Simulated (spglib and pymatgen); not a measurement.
**K: a form to analyse**

Given:

```
K
1.0
    8.49038     0.00000     0.00000
    0.00000     8.49038     0.00000
    0.00000     0.00000     8.49038
K
8
Direct
  0.00000   0.00000   0.00000
  0.50000   0.50000   0.50000
  0.50000   0.25000   0.00000
  0.50000   0.75000   0.00000
  0.25000   0.00000   0.50000
  0.75000   0.00000   0.50000
  0.00000   0.50000   0.25000
  0.00000   0.50000   0.75000
```

Determine the space group and list the independent atoms.

Cubic, point group m-3m, Pearson symbol cP8; the primitive cell holds 8 atoms. Sites, in one of the equivalent choices of origin:

Space group Pm-3n (No. 223); a = b = c = 8.490 Å, α = β = γ = 90.00°

| atom | site | symmetry | x | y | z |
|---|---|---|---|---|---|
| K | 2a | m-3. | 0.0000 | 0.0000 | 0.0000 |
| K | 6c | -4m.2 | 0.0000 | 0.5000 | 0.2500 |

Structure: Materials Project mp-1184808, relaxed with DFT. By spglib and pymatgen, symprec 0.01 Å.
